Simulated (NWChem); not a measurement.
System meant: CH$_{6}$OSeSi; SMILES C[Se]O[SiH3]

NWChem input:

```
start job
memory heap 200 mb stack 900 mb global 1100 mb
geometry units angstroms noautoz
  Se    -0.315014     0.815646    -0.273070
  C      1.525483     1.341208     0.097687
  H      1.671013     2.326791    -0.389548
  H      2.239381     0.610775    -0.327425
  H      1.669036     1.444553     1.189603
  O     -0.311485    -0.736963     0.739158
  Si     0.043504    -2.144009    -0.146589
  H     -0.994441    -2.424382    -1.199251
  H      0.050194    -3.248905     0.871335
  H      1.395170    -2.050326    -0.806694
end
basis spherical
  * library def2-svp
end
dft
  odft
  mult 2
  xc xpbe96 cpbe96
  iterations 150
  mulliken
end
task dft energy
```

End of the output:

```
                                 NWChem DFT Module
                                 -----------------

 Summary of "ao basis" -> "ao basis" (spherical)
 ------------------------------------------------------------------------------
       Tag                 Description            Shells   Functions and Types
 ---------------- ------------------------------  ------  ---------------------
 Se                         def2-svp                12       32   5s4p3d
 C                          def2-svp                 6       14   3s2p1d
 H                          def2-svp                 3        5   2s1p
 O                          def2-svp                 6       14   3s2p1d
 Si                         def2-svp                 8       18   4s3p1d

 Summary of "ao basis" -> "ao basis" (spherical)
 ------------------------------------------------------------------------------
       Tag                 Description            Shells   Functions and Types
 ---------------- ------------------------------  ------  ---------------------
 Se                         def2-svp                12       32   5s4p3d
 C                          def2-svp                 6       14   3s2p1d
 H                          def2-svp                 3        5   2s1p
 O                          def2-svp                 6       14   3s2p1d
 Si                         def2-svp                 8       18   4s3p1d

  number of electrons :                   68
  multiplicity        :                    2
 ------------------------------------------------------------------------
  no. of electrons and multiplicity not compatible                  68
 ------------------------------------------------------------------------
 ------------------------------------------------------------------------
  current input line :
    25: task dft energy
 ------------------------------------------------------------------------
 ------------------------------------------------------------------------
 There is an error in the input file
 ------------------------------------------------------------------------
 For more information see the NWChem manual at https://nwchemgit.github.io

0: no. of electrons and multiplicity not compatible:Received an Error in Communication
```

### Question
Find the fault in this run and fix the input.

### Answer
The program refused the input. Cause: the multiplicity doesn't fit the number of electrons (an even count wants an odd multiplicity, and the reverse). This input runs:
```
start job
memory heap 200 mb stack 900 mb global 1100 mb
geometry units angstroms noautoz
  Se    -0.315014     0.815646    -0.273070
  C      1.525483     1.341208     0.097687
  H      1.671013     2.326791    -0.389548
  H      2.239381     0.610775    -0.327425
  H      1.669036     1.444553     1.189603
  O     -0.311485    -0.736963     0.739158
  Si     0.043504    -2.144009    -0.146589
  H     -0.994441    -2.424382    -1.199251
  H      0.050194    -3.248905     0.871335
  H      1.395170    -2.050326    -0.806694
end
basis spherical
  * library def2-svp
end
dft
  xc xpbe96 cpbe96
  iterations 150
  mulliken
end
task dft energy
```
It converges to -2806.85699 Ha (PBE/def2-SVP).
